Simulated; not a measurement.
CdSe structure problem

Data:

```cif
data_CdSe
_chemical_formula_sum 'Cd1 Se1'
_space_group_name_H-M_alt 'P 1'
_space_group_IT_number 1
_cell_length_a 3.92151
_cell_length_b 3.92151
_cell_length_c 3.56803
_cell_angle_alpha 90.000
_cell_angle_beta 90.000
_cell_angle_gamma 120.000
loop_
_space_group_symop_operation_xyz
  'x, y, z'
loop_
_atom_site_label
_atom_site_type_symbol
_atom_site_fract_x
_atom_site_fract_y
_atom_site_fract_z
_atom_site_occupancy
Cd1 Cd 0.00000 0.00000 0.00000 1
Se1 Se 0.66667 0.33333 0.50000 1
```

Question: Determine the space group and list the independent atoms.

Answer: Hexagonal, point group -6m2, Pearson symbol hP2; the primitive cell holds 2 atoms. Sites, in one of the equivalent choices of origin:

Space group P-6m2 (No. 187); a = b = 3.9215 Å, c = 3.5680 Å, α = β = 90.00°, γ = 120.00°

```csv
atom,site,symmetry,x,y,z
Cd,1a,-6m2,0.0000,0.0000,0.0000
Se,1f,-6m2,0.6667,0.3333,0.5000
```

Cell and atoms are relaxed ones (r2SCAN, not spin-polarised, no dispersion term). This is a model phase: the elements were set into a structure type, and it need not exist. (spglib and pymatgen; tolerance 0.01 Å.)
